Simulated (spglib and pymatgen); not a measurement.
Data:

```xyz
28
Lattice="0.0000 5.5621 5.5621 5.5621 0.0000 5.5621 5.5621 5.5621 0.0000" Properties=species:S:1:pos:R:3 pbc="T T T"
Fe     6.9526     4.1716     4.1716
Fe     4.1716     4.1716     6.9526
Fe     4.1716     6.9526     4.1716
Fe     6.9526     6.9526     6.9526
Fe     4.6601     6.4641     6.4641
Fe     7.4412     7.4412     9.2451
Fe     6.4641     4.6601     6.4641
Fe     9.2451     9.2451     9.2451
Fe     4.6601     4.6601     4.6601
Fe     7.4412     9.2451     7.4412
Fe     6.4641     6.4641     4.6601
Fe     9.2451     7.4412     7.4412
Mo     5.5621     5.5621     8.9549
Mo     2.7811     2.7811     0.6117
Mo     5.5621     5.5621     2.1693
Mo     2.7811     2.7811     4.9504
Mo     8.9549     5.5621     5.5621
Mo     0.6117     2.7811     2.7811
Mo     2.1693     5.5621     5.5621
Mo     4.9504     2.7811     2.7811
Mo     5.5621     8.9549     5.5621
Mo     2.7811     0.6117     2.7811
Mo     5.5621     2.1693     5.5621
Mo     2.7811     4.9504     2.7811
N      1.3905     4.1716     4.1716
N      4.1716     4.1716     1.3905
N      4.1716     1.3905     4.1716
N      1.3905     1.3905     1.3905
```

Find the space group, the conventional cell and the occupied Wyckoff positions.

Cubic, point group m-3m, Pearson symbol cF112; the primitive cell holds 28 atoms. Sites, in one of the equivalent choices of origin:

Space group Fd-3m, origin choice 1 (No. 227); a = b = c = 11.1242 Å, α = β = γ = 90.00°

| atom | site | symmetry | x | y | z |
|---|---|---|---|---|---|
| Fe | 16c | .-3m | 0.1250 | 0.1250 | 0.1250 |
| Fe | 32e | .3m | 0.3311 | 0.3311 | 0.3311 |
| Mo | 48f | 2.mm | 0.0000 | 0.0000 | 0.3050 |
| N | 16d | .-3m | 0.6250 | 0.6250 | 0.6250 |

Coordinates from mp-510619 of the Materials Project (computed, not measured). Analysis: spglib and pymatgen, 0.01 Å.
